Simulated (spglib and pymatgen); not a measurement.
Space group Pnma (No. 62); a = 10.5307 Å, b = 3.9649 Å, c = 12.8045 Å, α = β = γ = 90.00°

```tsv
atom	site	symmetry	x	y	z
Sm	4c	.m.	0.0170	0.2500	0.7359
Eu	4c	.m.	0.2846	0.2500	0.4984
Cu	4c	.m.	0.2336	0.2500	0.2234
S	4c	.m.	0.0523	0.2500	0.1157
S	4c	.m.	0.3979	0.2500	0.0997
S	4c	.m.	0.2402	0.7500	0.3292
```

**Question.** List the spots of the zero-order Laue zone for the beam along [210].

**Answer.** one of each Friedel pair, out to 0.78 1/Å (kinematic intensities, thin crystal, no double diffraction; above 0.5 % of the strongest):

| hkl | g (1/Å) | d (Å) | I (%) |
|---|---|---|---|
| 002 | 0.156 | 6.402 | 23 |
| 004 | 0.312 | 3.201 | 100 |
| 006 | 0.469 | 2.134 | 1.3 |
| 1 -2 1 | 0.519 | 1.926 | 0.5 |
| 1 -2 -1 | 0.519 | 1.926 | 0.5 |
| 1 -2 2 | 0.537 | 1.864 | 0.8 |
| 1 -2 -2 | 0.537 | 1.864 | 0.8 |
| 1 -2 3 | 0.564 | 1.772 | 2.7 |
| 1 -2 -3 | 0.564 | 1.772 | 2.7 |
| 008 | 0.625 | 1.601 | 76 |
| 1 -2 5 | 0.645 | 1.551 | 0.6 |
| 1 -2 -5 | 0.645 | 1.551 | 0.6 |
| 1 -2 7 | 0.750 | 1.334 | 11 |
| 1 -2 -7 | 0.750 | 1.334 | 11 |
| 0 0 10 | 0.781 | 1.280 | 8.3 |

Structure: Materials Project mp-1190656, relaxed with DFT. (spglib and pymatgen; tolerance 0.01 Å.)
